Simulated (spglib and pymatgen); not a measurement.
The cell below is in an arbitrary setting: basis, origin, orientation and order of atoms are not standard.

```
LiCaFeF6
1.0
    2.61299     4.52583    -9.92805
   -2.61299     4.52583     9.92805
    0.00000     0.00000     9.92805
Ca F Fe Li
2 12 2 2
Cartesian
 -0.22798   3.84709   4.55836
 -0.22798   3.84709   9.52239
 -1.09035   5.48178   8.13723
  1.61888   3.91760   3.17310
  0.75651   5.41126   0.97940
  0.63438   5.48178   5.94353
 -2.07482   3.77662  15.87158
  1.61885   3.77662  -1.79082
  0.75649   2.28296   5.94353
 -1.21243   5.41126  13.10115
 -2.07479   3.91760  10.90745
 -1.09032   2.21245  13.10115
 -1.21245   2.28296   8.13723
  0.63441   2.21245   0.97940
 -0.22798   0.82990   2.07635
 -0.22796   6.86433   7.04028
 -0.22796   6.86433   2.07625
 -0.22798   0.82990   7.04038
```

Task: Determine the space group and list the independent atoms.

Result: Trigonal, point group -3m, Pearson symbol hP18; the primitive cell holds 18 atoms. Sites, in one of the equivalent choices of origin:

Space group P-31c (No. 163); a = 5.226 Å, b = 5.226 Å, c = 9.928 Å, α = 90.00°, β = 90.00°, γ = 120.00°

```tsv
atom	site	symmetry	x	y	z
Li	2d	3.2	0.6667	0.3333	0.2500
Ca	2b	-3..	0.0000	0.0000	0.0000
Fe	2c	3.2	0.3333	0.6667	0.2500
F	12i	1	0.0156	0.3612	0.3605
```

The structure is the DFT-relaxed one (GGA, GGA+U or r2SCAN) of Materials Project entry mp-1211093. By spglib and pymatgen, symprec 0.01 Å.
